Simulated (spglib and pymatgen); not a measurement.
Y2CdSe4 structure problem

This cell was written in a non-standard basis with a shifted origin.

```cif
data_Cd2Se8Y4
_chemical_formula_sum 'Cd2 Se8 Y4'
_space_group_name_H-M_alt 'P 1'
_space_group_IT_number 1
_cell_length_a 11.73660
_cell_length_b 8.29903
_cell_length_c 8.29903
_cell_angle_alpha 120.000
_cell_angle_beta 135.000
_cell_angle_gamma 45.000
loop_
_space_group_symop_operation_xyz
  'x, y, z'
loop_
_atom_site_label
_atom_site_type_symbol
_atom_site_fract_x
_atom_site_fract_y
_atom_site_fract_z
_atom_site_occupancy
Cd1 Cd 0.11167 0.93068 0.73493 1
Cd2 Cd 0.36167 0.43068 0.23493 1
Se1 Se 0.49320 0.16762 0.97187 1
Se2 Se 0.98014 0.19374 0.99799 1
Se3 Se 0.98014 0.66762 0.47187 1
Se4 Se 0.49320 0.69374 0.49799 1
Se5 Se 0.49320 0.16762 0.49799 1
Se6 Se 0.50626 0.66762 0.99799 1
Se7 Se 0.96708 0.69374 0.97187 1
Se8 Se 0.98014 0.19374 0.47187 1
Y1 Y 0.73667 0.68068 0.98493 1
Y2 Y 0.73667 0.18068 0.98493 1
Y3 Y 0.23667 0.18068 0.48493 1
Y4 Y 0.73667 0.68068 0.48493 1
```

Reduce this cell to its standard setting and name the space group.

Cubic, point group m-3m, Pearson symbol cF56, spinel structure; the primitive cell holds 14 atoms. Sites, in one of the equivalent choices of origin:

Space group Fd-3m, origin choice 1 (No. 227); a = b = c = 11.737 Å, α = β = γ = 90.00°

```tsv
atom	site	symmetry	x	y	z
Y	16c	.-3m	0.1250	0.1250	0.1250
Cd	8b	-43m	0.5000	0.5000	0.5000
Se	32e	.3m	0.3685	0.3685	0.3685
```

Structure: Materials Project mp-1104125, relaxed with DFT. (spglib and pymatgen; tolerance 0.01 Å.)
